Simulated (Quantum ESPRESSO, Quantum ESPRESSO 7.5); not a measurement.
**TlZnCl3 (cubic perovskite type): gap and tunnelling decay against the lattice constant**

Aim: the equilibrium lattice constant of TlZnCl3 (cubic perovskite type), and how gap and tunnelling decay along [001] change around it.

Program: Quantum ESPRESSO 7.5. Level of theory: plane-wave DFT, PBE, GBRV ultrasoft pseudopotentials. Results are calculated unless marked as measured.

The structure was built from a prototype and need not be the compound's stable phase.

## 1. The starting structure

It takes space group Pm-3m (No. 221, cubic). Conventional cell: a = 4.817 Å, b = 4.817 Å, c = 4.817 Å, α = 90.00°, β = 90.00°, γ = 90.00°. Tl has 12 Cl at 3.41 Å nearest. Cl has 2 Zn at 2.41 Å nearest. Nearest to Zn lie 6 Cl at 2.41 Å. Farther neighbours and most contacts between anions are not listed.

## 2. Self-consistent run, a = 4.817 Å

pwcond needs a cell whose third axis lies along the current and stands perpendicular to the other two.

File a0.scf.in:

```
&control
  prefix = 'a0.scf'
  outdir = './out'
  pseudo_dir = './pseudo'
  calculation = 'scf'
  tprnfor = .true.
/
&system
  ibrav = 0
  nat = 5
  ntyp = 3
  ecutwfc = 40
  ecutrho = 200
  occupations = 'fixed'
  nbnd = 31
/
&electrons
  conv_thr = 1e-09
  mixing_beta = 0.6
  electron_maxstep = 120
/
ATOMIC_SPECIES
  Tl  204.3800  tl_pbe_v1.2.uspp.F.UPF
  Cl  35.4500  cl_pbe_v1.4.uspp.F.UPF
  Zn  65.3800  zn_pbe_v1.uspp.F.UPF
CELL_PARAMETERS angstrom
  4.81700000000000 0.00000000000000 0.00000000000000
  0.00000000000000 4.81700000000000 0.00000000000000
  0.00000000000000 0.00000000000000 4.81700000000000
ATOMIC_POSITIONS crystal
  Tl  0.000000000000 0.000000000000 0.000000000000
  Cl  0.500000000000 0.500000000000 0.000000000000
  Zn  0.500000000000 0.500000000000 0.500000000000
  Cl  0.500000000000 0.000000000000 0.500000000000
  Cl  0.000000000000 0.500000000000 0.500000000000
K_POINTS automatic
  6 6 6 0 0 0
```

Launch:

```
> OMP_NUM_THREADS=1 mpirun -n 4 pw.x -nk 4 -in a0.scf.in > a0.scf.out
```

The log of the run:

```text
Program PWSCF v.7.5 starts
[citation notice left out]

     Parallel version (MPI & OpenMP), running on       4 processor cores
     Number of MPI processes:                 4
     Threads/MPI process:                     1

     MPI processes distributed on     1 nodes
[...]
Current dimensions of program PWSCF are:
     Max number of different atomic species (ntypx) = 10
     Max number of k-points (npk) =  40000
     Max angular momentum in pseudopotentials (lmaxx) =  4
     Message from routine setup:
     using ibrav=0 with symmetry is DISCOURAGED, use correct ibrav instead

     K-points division:     npool     =       4
     Subspace diagonalization in iterative solution of the eigenvalue problem:
     a serial algorithm will be used

     G-vector sticks info
     --------------------
     sticks:   dense  smooth     PW     G-vecs:    dense   smooth      PW
     Sum        1313    1049    317                36041    25677    4169

     Using Slab Decomposition

     bravais-lattice index     =            0
     lattice parameter (alat)  =       9.1028  a.u.
     unit-cell volume          =     754.2695 (a.u.)^3
     number of atoms/cell      =            5
     number of atomic types    =            3
     number of electrons       =        54.00
     number of Kohn-Sham states=           31
     kinetic-energy cutoff     =      40.0000  Ry
     charge density cutoff     =     200.0000  Ry
     scf convergence threshold =      1.0E-09
     mixing beta               =       0.6000
     number of iterations used =            8  plain     mixing
     Exchange-correlation= SLA  PW   PBE  PBE
                           (   1   4   3   4   0   0   0)

     celldm(1)=   9.102811  celldm(2)=   0.000000  celldm(3)=   0.000000
     celldm(4)=   0.000000  celldm(5)=   0.000000  celldm(6)=   0.000000

     crystal axes: (cart. coord. in units of alat)
               a(1) = (   1.000000   0.000000   0.000000 )
               a(2) = (   0.000000   1.000000   0.000000 )
               a(3) = (   0.000000   0.000000   1.000000 )

     reciprocal axes: (cart. coord. in units 2 pi/alat)
               b(1) = (  1.000000  0.000000  0.000000 )
               b(2) = (  0.000000  1.000000  0.000000 )
               b(3) = (  0.000000  0.000000  1.000000 )

     PseudoPot. # 1 for Tl read from file:
     ./pseudo/tl_pbe_v1.2.uspp.F.UPF
     Pseudo is Ultrasoft + core correction, Zval = 13.0
     Generated by new atomic code, or converted to UPF format
     Using radial grid of  899 points,  6 beta functions with:
                l(1) =   0
                l(2) =   0
                l(3) =   1
                l(4) =   1
                l(5) =   2
                l(6) =   2
     Q(r) pseudized with  6 coefficients,  rinner =    1.100   1.100   1.100
                                                       1.100   1.100

     PseudoPot. # 2 for Cl read from file:
     ./pseudo/cl_pbe_v1.4.uspp.F.UPF
     Pseudo is Ultrasoft + core correction, Zval =  7.0
     Generated by new atomic code, or converted to UPF format
     Using radial grid of  909 points,  6 beta functions with:
                l(1) =   0
                l(2) =   0
                l(3) =   1
                l(4) =   1
                l(5) =   2
                l(6) =   2
     Q(r) pseudized with  8 coefficients,  rinner =    1.300   1.300   1.300
                                                       1.300   1.300

     PseudoPot. # 3 for Zn read from file:
     ./pseudo/zn_pbe_v1.uspp.F.UPF
     Pseudo is Ultrasoft, Zval = 20.0
     Generated by new atomic code, or converted to UPF format
     Using radial grid of  943 points,  6 beta functions with:
                l(1) =   0
                l(2) =   0
                l(3) =   1
                l(4) =   1
                l(5) =   2
                l(6) =   2
     Q(r) pseudized with  8 coefficients,  rinner =    1.100   1.100   1.100
                                                       1.100   1.100

     atomic species   valence    mass     pseudopotential
     Tl               13.00   204.38000     Tl( 1.00)
     Cl                7.00    35.45000     Cl( 1.00)
     Zn               20.00    65.38000     Zn( 1.00)

     48 Sym. Ops., with inversion, found

   Cartesian axes

     site n.     atom                  positions (alat units)
         1        Tl     tau(   1) = (   0.0000000   0.0000000   0.0000000  )
         2        Cl     tau(   2) = (   0.5000000   0.5000000   0.0000000  )
         3        Zn     tau(   3) = (   0.5000000   0.5000000   0.5000000  )
         4        Cl     tau(   4) = (   0.5000000   0.0000000   0.5000000  )
         5        Cl     tau(   5) = (   0.0000000   0.5000000   0.5000000  )

     number of k points=    20
                       cart. coord. in units 2pi/alat
        k(    1) = (   0.0000000   0.0000000   0.0000000), wk =   0.0092593
        k(    2) = (   0.0000000   0.0000000   0.1666667), wk =   0.0555556
        k(    3) = (   0.0000000   0.0000000   0.3333333), wk =   0.0555556
        k(    4) = (   0.0000000   0.0000000  -0.5000000), wk =   0.0277778
        k(    5) = (   0.0000000   0.1666667   0.1666667), wk =   0.1111111
        k(    6) = (   0.0000000   0.1666667   0.3333333), wk =   0.2222222
        k(    7) = (   0.0000000   0.1666667  -0.5000000), wk =   0.1111111
        k(    8) = (   0.0000000   0.3333333   0.3333333), wk =   0.1111111
        k(    9) = (   0.0000000   0.3333333  -0.5000000), wk =   0.1111111
        k(   10) = (   0.0000000  -0.5000000  -0.5000000), wk =   0.0277778
[...]
k(   20) = (  -0.5000000  -0.5000000  -0.5000000), wk =   0.0092593

     Dense  grid:    36041 G-vectors     FFT dimensions: (  45,  45,  45)

     Smooth grid:    25677 G-vectors     FFT dimensions: (  40,  40,  40)

     Estimated max dynamical RAM per process >      67.16 MB

     Estimated total dynamical RAM >     242.25 MB

     Check: negative core charge=   -0.000006

     Initial potential from superposition of free atoms

     starting charge      53.9950, renormalised to      54.0000

     negative rho (up, down):  9.565E-02 0.000E+00
     Starting wfcs are   34 randomized atomic wfcs

     total cpu time spent up to now is        1.2 secs

     per-process dynamical memory:    59.3 Mb

     Self-consistent Calculation

     iteration #  1     ecut=    40.00 Ry     beta= 0.60
     Davidson diagonalization with overlap
     ethr =  1.00E-02,  avg # of iterations =  2.5

     Threshold (ethr) on eigenvalues was too large:
     Diagonalizing with lowered threshold

     Davidson diagonalization with overlap
     ethr =  3.61E-04,  avg # of iterations =  3.4

     negative rho (up, down):  9.624E-02 0.000E+00

     total cpu time spent up to now is        2.1 secs

     total energy              =    -706.69273007 Ry
     estimated scf accuracy    <       0.18790409 Ry

     iteration #  2     ecut=    40.00 Ry     beta= 0.60
[...]
negative rho (up, down):  9.496E-02 0.000E+00

[...]
total energy              =    -706.74407594 Ry
     estimated scf accuracy    <       0.04419021 Ry

     iteration #  3     ecut=    40.00 Ry     beta= 0.60
[...]
negative rho (up, down):  9.429E-02 0.000E+00

[...]
total energy              =    -706.75404821 Ry
     estimated scf accuracy    <       0.00272988 Ry

     iteration #  4     ecut=    40.00 Ry     beta= 0.60
[...]
negative rho (up, down):  9.384E-02 0.000E+00

[...]
total energy              =    -706.75475990 Ry
     estimated scf accuracy    <       0.00024536 Ry

     iteration #  5     ecut=    40.00 Ry     beta= 0.60
[...]
negative rho (up, down):  9.376E-02 0.000E+00

[...]
total energy              =    -706.75479545 Ry
     estimated scf accuracy    <       0.00000608 Ry

     iteration #  6     ecut=    40.00 Ry     beta= 0.60
[...]
negative rho (up, down):  9.371E-02 0.000E+00

[...]
total energy              =    -706.75480456 Ry
     estimated scf accuracy    <       0.00000060 Ry

     iteration #  7     ecut=    40.00 Ry     beta= 0.60
[...]
negative rho (up, down):  9.371E-02 0.000E+00

[...]
total energy              =    -706.75480479 Ry
     estimated scf accuracy    <       0.00000024 Ry

     iteration #  8     ecut=    40.00 Ry     beta= 0.60
[...]
negative rho (up, down):  9.370E-02 0.000E+00

[...]
total energy              =    -706.75480487 Ry
     estimated scf accuracy    <       0.00000004 Ry

     iteration #  9     ecut=    40.00 Ry     beta= 0.60
[...]
negative rho (up, down):  9.370E-02 0.000E+00

[...]
End of self-consistent calculation

          k = 0.0000 0.0000 0.0000 (  3191 PWs)   bands (ev):

  -118.9363 -73.1237 -73.1237 -73.1237  -9.2006  -8.0157  -8.0157  -3.6348
    -3.6348  -3.6344  -3.6344  -3.6344   0.0572   0.0572   0.0572   0.2574
     0.2574   1.4168   1.4168   1.4168   2.3476   4.1951   4.1951   4.1951
     4.3774   4.3774   4.3774   6.9430  12.4611  12.4611  12.4611

          k = 0.0000 0.0000 0.1667 (  3206 PWs)   bands (ev):

  -118.9363 -73.1237 -73.1237 -73.1237  -9.1316  -8.0739  -8.0107  -3.6432
    -3.6409  -3.6409  -3.6340  -3.6303  -0.0670   0.0357   0.0357   0.0572
     0.2573   1.4642   1.5120   1.5120   2.4916   4.1355   4.1355   4.1505
     4.3548   4.3555   4.3555   7.6255  11.3319  12.0497  12.0497

          k = 0.0000 0.0000 0.3333 (  3214 PWs)   bands (ev):

  -118.9363 -73.1237 -73.1237 -73.1237  -8.9567  -8.2282  -8.0007  -3.6597
    -3.6535  -3.6535  -3.6333  -3.6209  -0.4923  -0.0027  -0.0027   0.0572
     0.2571   1.3650   1.7208   1.7208   2.5719   3.9093   3.9093   4.0648
     4.4005   4.4005   4.7580   9.0240  10.0190  11.5206  11.5206

          k = 0.0000 0.0000-0.5000 (  3218 PWs)   bands (ev):

  -118.9363 -73.1237 -73.1237 -73.1237  -8.8265  -8.3489  -7.9957  -3.6677
    -3.6599  -3.6599  -3.6329  -3.6162  -0.6529  -0.0202  -0.0202   0.0572
     0.2571   1.2812   1.8399   1.8399   2.5573   3.7705   3.7705   4.0237
     4.4343   4.4343   5.1137   9.2685  10.1568  11.3134  11.3134

          k = 0.0000 0.1667 0.1667 (  3207 PWs)   bands (ev):

  -118.9363 -73.1237 -73.1237 -73.1237  -9.0643  -8.0930  -8.0404  -3.6510
    -3.6408  -3.6401  -3.6350  -3.6317  -0.1206  -0.0150   0.0331   0.0404
     0.0586   1.1573   1.6026   2.1811   2.2266   3.9390   4.1407   4.2335
     4.2759   4.4809   4.5073   8.0983  10.9414  11.6585  11.7211

          k = 0.0000 0.1667 0.3333 (  3219 PWs)   bands (ev):

  -118.9363 -73.1237 -73.1237 -73.1237  -8.8938  -8.2243  -8.0439  -3.6596
    -3.6528  -3.6422  -3.6395  -3.6232  -0.4877  -0.0621  -0.0007   0.0082
     0.0389   1.1721   1.7376   1.8015   2.8271   3.7311   3.9570   4.2943
     4.3073   4.5362   4.8287   9.2640  10.1636  11.2305  11.3319

[...]
highest occupied, lowest unoccupied level (ev):     5.1644    6.9430

!    total energy              =    -706.75480489 Ry
     estimated scf accuracy    <          2.4E-10 Ry

     The total energy is the sum of the following terms:
     one-electron contribution =    -533.99228577 Ry
     hartree contribution      =     291.61380728 Ry
     xc contribution           =    -132.78501817 Ry
     ewald contribution        =    -331.59130822 Ry

     convergence has been achieved in   9 iterations

     negative rho (up, down):  9.370E-02 0.000E+00

     Forces acting on atoms (cartesian axes, Ry/au):

     atom    1 type  1   force =     0.00000000    0.00000000    0.00000000
     atom    2 type  2   force =     0.00000000    0.00000000    0.00000000
     atom    3 type  3   force =     0.00000000    0.00000000    0.00000000
     atom    4 type  2   force =     0.00000000    0.00000000    0.00000000
     atom    5 type  2   force =     0.00000000    0.00000000    0.00000000

     Total force =     0.000000     Total SCF correction =     0.000000

[...]
=------------------------------------------------------------------------------=
   JOB DONE.
=------------------------------------------------------------------------------=
```

It took 7.6 s on 4 MPI ranks of Intel Xeon 6975P-C (Granite Rapids), shared host; peak memory 0.45 GiB.

Read from the output:

- free energy: -9615.8890 eV
- valence top, on the run's zero: 5.164 eV
- conduction bottom, on the run's zero: 6.943 eV
- gap by band count: 1.779 eV

(Continued in part 2 of 4.)

[Logs are printed without paths, hosts, clocks, repeated set-up lines and the standing remarks that a program may print on its own settings, such as how far it seeks lower states.]

[Hosts, paths, dates, database ids (printed as entryN), source tags and the programs' standing remarks are cut or masked in the printed files.]

[Maps of the electrostatic potential energy from the unnamed code leave out the sawtooth potential of an applied field or a dipole correction, so their vacuum need not be flat; planar profiles and work functions include it.]
